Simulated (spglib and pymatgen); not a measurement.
**Tl2Hg2PdCl8: one structure**

```
Tl2Hg2PdCl8
1.0
    5.79521    -3.47954     0.00000
    5.79521     3.47954     0.00000
   -3.30366     0.00000     9.59703
Tl Hg Pd Cl
2 2 1 8
Direct
  0.39664   0.39664   0.15821
  0.60336   0.60336   0.84179
  0.13397   0.13397   0.40025
  0.86603   0.86603   0.59975
  0.00000   0.00000   0.00000
  0.89812   0.36938   0.12594
  0.10188   0.63062   0.87406
  0.63062   0.10188   0.87406
  0.36938   0.89812   0.12594
  0.34691   0.34691   0.50170
  0.65309   0.65309   0.49830
  0.92009   0.92009   0.30856
  0.07991   0.07991   0.69144
```

Q: Compute the reciprocal basis b1, b2, b3 (a_i·b_j = 2π δ_ij).

A: rows in 1/Å:
```
 0.5421  -0.9029   0.1866
 0.5421   0.9029   0.1866
 0.0000   0.0000   0.6547
```

Zone volume 0.6409 Å⁻³.

Q: How many irreducible k-points remain of a Γ-centred 4×4×3 mesh, with time reversal?

A: 17 of 48.

Coordinates from mp-569675 of the Materials Project (computed, not measured). Analysis: spglib and pymatgen, 0.01 Å.
